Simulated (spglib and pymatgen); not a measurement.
**Sr₃NiIrO₆: one structure**

```
CELL_PARAMETERS angstrom
      4.83599     2.79206     3.77160
     -4.83599     2.79206     3.77160
      0.00000    -5.58412     3.77160
ATOMIC_POSITIONS crystal
  Sr 0.25000 0.88637 0.61363
  Sr 0.75000 0.11363 0.38637
  Sr 0.61363 0.25000 0.88637
  Sr 0.38637 0.75000 0.11363
  Sr 0.88637 0.61363 0.25000
  Sr 0.11363 0.38637 0.75000
  Ni 0.25000 0.25000 0.25000
  Ni 0.75000 0.75000 0.75000
  Ir 0.00000 0.00000 0.00000
  Ir 0.50000 0.50000 0.50000
  O  0.28769 0.09114 0.96424
  O  0.71231 0.90886 0.03576
  O  0.96424 0.28769 0.09114
  O  0.03576 0.71231 0.90886
  O  0.09114 0.96424 0.28769
  O  0.90886 0.03576 0.71231
  O  0.53576 0.40886 0.21231
  O  0.46424 0.59114 0.78769
  O  0.40886 0.21231 0.53576
  O  0.59114 0.78769 0.46424
  O  0.21231 0.53576 0.40886
  O  0.78769 0.46424 0.59114
```

Problem. Give the reciprocal lattice vectors (with 2π) and the volume of the Brillouin zone.

Solution. rows in 1/Å:
```
 0.6496   0.3751   0.5553
-0.6496   0.3751   0.5553
 0.0000  -0.7501   0.5553
```

Zone volume 0.8118 Å⁻³.

Problem. Reduce the Γ-centred 6×6×6 Monkhorst–Pack mesh by symmetry and time reversal: how many points are left?

Solution. 32 of 216.

Problem. Give a standard band path and its points in this reciprocal basis.

Solution. One answer among several that fit: the path of Hinuma et al. (seekpath, lattice type hR2): Γ–L, L–T, T–P_0, P_2–Γ, Γ–F.

```csv
point,k1,k2,k3
Γ,0.0000,0.0000,0.0000
L,0.5000,0.0000,0.0000
T,0.5000,-0.5000,0.5000
P_0,0.4708,-0.5292,0.4708
P_2,0.4708,0.4708,0.4708
F,0.5000,-0.5000,0.0000
```

Coordinates from mp-18982 of the Materials Project (computed, not measured). By spglib and pymatgen, symprec 0.01 Å.
